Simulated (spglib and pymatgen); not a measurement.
Total pair distribution g(r) of the ideal crystal, all pairs weighted alike, broadened by a Gaussian of σ = 0.08 Å:

(r (Å), g(r)): (1.0, 0.00); (1.1, 0.01); (1.2, 0.19); (1.3, 1.00); (1.4, 1.14); (1.5, 0.27); (1.6, 0.01); (1.7, 0.03); (1.8, 0.52); (1.9, 2.06); (2.0, 1.99); (2.1, 0.47); (2.2, 0.03); (2.3, 0.00); (2.4, 0.02); (2.5, 0.46); (2.6, 2.19); (2.7, 2.29); (2.8, 0.80); (2.9, 1.40); (3.0, 1.77); (3.1, 1.47); (3.2, 0.80); (3.3, 0.11); (3.4, 0.03); (3.5, 0.42); (3.6, 1.67); (3.7, 2.24); (3.8, 1.41); (3.9, 0.55); (4.0, 0.72); (4.1, 1.62); (4.2, 1.25); (4.3, 0.40); (4.4, 0.38); (4.5, 0.94); (4.6, 1.24); (4.7, 1.25); (4.8, 1.15); (4.9, 0.38); (5.0, 0.17); (5.1, 0.79); (5.2, 1.59); (5.3, 1.23); (5.4, 0.87); (5.5, 0.90); (5.6, 1.02); (5.7, 1.44); (5.8, 1.86); (5.9, 1.81); (6.0, 1.51)

Question: Pick the candidate that matches the pair distribution.
(A) TbCBr, C2/m (No. 12), a = 7.0202 Å, b = 3.7998 Å, c = 10.3232 Å, α = γ = 90.00°, β = 99.36°
(B) Tb(NiGe)2, I4/mmm (No. 139), a = b = 4.0463 Å, c = 9.7019 Å, α = β = γ = 90.00°
(C) TbNiC2, Amm2 (No. 38), a = 3.6217 Å, b = 4.4841 Å, c = 5.9937 Å, α = β = γ = 90.00°
(D) TbNiAs, P-6m2 (No. 187), a = b = 4.0151 Å, c = 3.9315 Å, α = β = 90.00°, γ = 120.00°

Answer: C, TbNiC2, Amm2 (No. 38), a = 3.6217 Å, b = 4.4841 Å, c = 5.9937 Å, α = β = γ = 90.00°

Other candidates: TbNiAs, DFT-relaxed, Materials Project mp-1206716; TbCBr, DFT-relaxed, Materials Project mp-1025023; Tb(NiGe)2, DFT-relaxed, Materials Project mp-3329.

Structure: Materials Project mp-3061, relaxed with DFT. Analysis: spglib and pymatgen, 0.01 Å.
